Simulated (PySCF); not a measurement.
Method: B3LYP-D3(BJ)/def2-TZVP in PySCF. All species are isolated molecules in the gas phase. One relaxed conformer stands for a flexible species; it need not be the lowest. B3LYP has the VWN-RPA correlation part, as in Gaussian. Excitations are Tamm–Dancoff values on a coarser integration grid. The basis has no diffuse functions, so Rydberg states are missing or too high.

Reference species (SMILES): `C=NCO` (C–N–C–O torsion -130°, N–C–O–H torsion -47°) (neutral, multiplicity 1).

The S1 oscillator strength is 0.002 and the S1 excitation (TDA) comes out as 5.02 eV.

Changed species: `C(=N/[H])/CO` (N–C–C–O torsion -4°, C–C–O–H torsion -74°).

Problem. What does the change do to the S1 oscillator strength and S1 excitation (TDA)?

Solution. the S1 oscillator strength hardly moves; the S1 excitation (TDA) rises by 0.44 eV, to 5.46 eV.
